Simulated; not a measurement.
## Input and output of a self-consistent single point for Sr₃P₂ (Pm-3m, 5 atoms in the cell) (unnamed code)

Computed with PBEsol, PAW files made with PBE (plane waves; the unnamed code).

The input file:

Input for a build of the unnamed code from before 0.2:
```yaml
# Sr3P2
crystal:
  lattice:
    - [5.670000, 0.000000, 0.000000]
    - [0.000000, 5.670000, 0.000000]
    - [0.000000, 0.000000, 5.670000]
  atoms:
    - { symbol: Sr, position: [0.000000, 0.500000, 0.500000] }
    - { symbol: Sr, position: [0.500000, 0.000000, 0.500000] }
    - { symbol: Sr, position: [0.500000, 0.500000, 0.000000] }
    - { symbol: P, position: [0.000000, 0.000000, 0.000000] }
    - { symbol: P, position: [0.500000, 0.500000, 0.500000] }
kpoints:
  mp_grid: { grid: [6, 6, 6] }
hamiltonian:
  xc: pbesol
  pseudopotentials: { paw: { folder: ./paw }, kind: paw }
scf:
  occupations: { method: fermi_dirac, width: 0.136 eV }
output:
  forces: true
  eigenvalues: true
  stress: true
```

Output, abridged:

```
WARN basis.ecutwfc = 420 eV, the default
WARN dft: RAYON_NUM_THREADS=1 ignored (pool sized by the plan → 1); use --threads N
scf.n_bands auto-derived: 26 (N_el = 40.0; filled up to band 20; 25 by the electrons, moments and atoms)
Pseudopotentials: kind: paw
Pseudopotential: Sr, paw, valence charge 10
Pseudopotential: P, paw, valence charge 5
Crystal: 5 atoms, lattice volume = 182.284 Å³
Basis set: ecut = 420 eV, 3575 PW (Γ), exchange–correlation on 80×80×80 points (8 copies of the dense FFT grid, shifted against one another)
Bands: 26, of which v1, the nominal top of the filled ones, is band 20 counted from 1 (19 counted from 0)
Symmetry: 48 space group operations
Space group: Pm-3m (ITA 221), of the structure as read, at distance tolerance 5.7e-5 Å
k-points: 20 of 216
PAW frozen core: Sr, regenerated for the run's functional, and the local potential with it
PAW frozen core: P, regenerated for the run's functional, and the local potential with it
Initial density: superposition of atomic densities (chi_scale 0.1, normalization cell, long waves kept (reshape's long-wave potential 0.01 eV rms))
Initial wavefunctions: pseudopotential atomic-orbital guess
Eigensolver: davidson
Functional: x = pbesol(κ = 0.804, μ = 0.12345679012345678), c = pbesol(β = 0.046)
SCF iter   1: F=—  HF=-11960.973526 eV  |F-HF|=—  |Δ(HF+E_count)|=         —  Δρ=2.53e-2  dr2=3.76e0  ethr=3.10e-3  ⟨swp⟩=12.2  Hψ=8324  notcnv=0
all-band conjugate gradients solve this SCF's bands
automatic band count: the SCF goes on with 32 bands, as 26 were too few: the levels above may hold too much charge
preconditioner: auto → Kerker (q_TF=auto, 2.119 Å⁻¹)
SCF iter   2: F=—  HF=-11960.336757 eV  |F-HF|=—  |Δ(HF+E_count)|=   6.37e-1  Δρ=1.49e-2  dr2=1.33e0  ethr=3.10e-3  ⟨swp⟩=3.0  Hψ=1209  notcnv=0
preconditioner: auto → Resta (q_TF=auto, 2.119 Å⁻¹)
SCF iter   3: F=—  HF=-11959.991876 eV  |F-HF|=—  |Δ(HF+E_count)|=   3.45e-1  Δρ=4.89e-3  dr2=1.07e-1  ethr=3.10e-3  ⟨swp⟩=3.4  Hψ=1322  notcnv=0
SCF iter   4: F=—  HF=-11959.974819 eV  |F-HF|=—  |Δ(HF+E_count)|=   1.71e-2  Δρ=7.90e-4  dr2=1.30e-3  ethr=2.67e-4  ⟨swp⟩=2.8  Hψ=1116  notcnv=0  defer=2
SCF iter   5: F=—  HF=-11959.975334 eV  |F-HF|=—  |Δ(HF+E_count)|=   5.16e-4  Δρ=1.98e-4  dr2=1.62e-4  ethr=3.26e-6  ⟨swp⟩=2.3  Hψ=1104  notcnv=0  defer=2
SCF iter   6: F=—  HF=-11959.975331 eV  |F-HF|=—  |Δ(HF+E_count)|=   2.90e-6  Δρ=4.78e-5  dr2=5.94e-6  ethr=4.06e-7  ⟨swp⟩=2.0  Hψ=848  notcnv=0  defer=2
SCF iter   7: F=—  HF=-11959.975294 eV  |F-HF|=—  |Δ(HF+E_count)|=   3.74e-5  Δρ=1.26e-5  dr2=3.79e-7  ethr=1.49e-8  ⟨swp⟩=2.5  Hψ=913  notcnv=0  defer=2
SCF iter   8: F=-11959.975294 eV  HF=-11959.975294 eV  |F-HF|=6.47e-9  |Δ(HF+E_count)|=   6.13e-8  Δρ=2.82e-6  dr2=2.44e-8  ethr=2.50e-10  ⟨swp⟩=13.7  Hψ=4036  notcnv=0
SCF 1 converged in 8 iterations: F = -11959.975294 eV  dr2 = 2.44e-8
SCF converged after 8 iterations
Free energy (F): -11959.975294 eV
Harris-Foulkes:  -11959.975294 eV  (|F-HF|=6.47e-9)
Internal energy: -11959.960714 eV  (E = F + TS)
E sigma→0 (E₀):  -11959.968004 eV
Entropy (-TS):   -0.014580 eV (-2.916 meV/atom)
Fermi energy:    5.529775 eV
--- Per-component energies (eV) ---
  E_band       = -367.339879
  E_kinetic    = 829.811261
  E_local      = -2514.153409  (includes V_loc(G=0)·N_el)
  E_nonlocal   = 768.428908
  E_hartree    = 638.637504
  E_xc         = -662.175550
  E_vxc        = -583.730884  (∫ρ·V_xc dr)
  E_paw        = -9006.832003  (= ΣΔE_a)
  E_vpaw       = -144.970276  (= ΣTr[D̂ρ^β])
  E_aug_tail   = -0.000045  (compensation charges beyond the density's cutoff)
  E_ewald      = -2014.172615
  E_core_change = 0.495236  (= ΣΔE_core)
  E_smearing   = -0.014580  (= −TS)
  E_closure    = 0.000000  (closes the sum)
  Σ components = -11959.975294   (vs F -11959.975294, Δ=0.00e0)
--- Forces (eV/Å), atoms counted from 1 ---
  atom   1  Sr    -0.00000000     0.00000000     0.00000000
   [... zero for the other atoms too ...]
  max |Σ_I F_I| component: 2.37e-30 eV/Å
--- Stress (GPa, compression-positive) ---
       -1.260952       0.000000      -0.000000
       -0.000000      -1.260952       0.000000
       -0.000000       0.000000      -1.260952
  P = ⅓ Tr σ = -1.2610 GPa (-12.610 kbar)
  The stress holds the Pulay correction. Without it, at fixed plane waves, as pw.x and ABINIT print it: P = -1.2653 GPa
--- Band table (eV; the first three rows and the last of 20) ---
  k-point 0: bands = ["-30.1691", "-30.1321", "-30.1321", "-12.3652", "-12.3652", "-12.3652", "-12.2051", "-12.2051", "-12.2051", "-12.0782", "-12.0782", "-12.0782", "-4.2618", "-2.7889", "4.2293", "4.2293", "4.2293", "5.2672", "5.2752", "5.2752", [...]
  k-point 1: bands = ["-30.1669", "-30.1342", "-30.1321", "-12.3546", "-12.3546", "-12.3524", "-12.2084", "-12.2084", "-12.2062", "-12.1051", "-12.0860", "-12.0860", "-4.1609", "-2.7745", "3.8187", "4.2071", "4.2071", "4.4384", "5.0485", "5.0485", [...]
  k-point 2: bands = ["-30.1612", "-30.1398", "-30.1320", "-12.3290", "-12.3290", "-12.3137", "-12.2188", "-12.2188", "-12.2082", "-12.1717", "-12.1019", "-12.1019", "-3.9438", "-2.7478", "3.1308", "3.8088", "4.1622", "4.1622", "4.7735", "4.7735", [...]
  k-point 19: bands = ["-30.1441", "-30.1441", "-30.1441", "-12.6018", "-12.3389", "-12.3389", "-12.3389", "-12.1222", "-12.1222", "-12.1222", "-12.0404", "-12.0404", "-2.9653", "-2.7066", "2.3978", "2.3978", "2.3978", "4.3862", "4.3862", "4.3862", [...]
```

The run converged in 8 iterations.

The starting cell comes from a database of computed structures (which also holds hypothetical and non-ambient phases and stackings), without a prior relaxation at this level. The unnamed code's pressure includes its estimate of the finite-basis (Pulay) stress. The run gives no clean gap (levels at the Fermi energy touch, overlap or are partly filled at this smearing), which alone does not show that the compound is a metal.
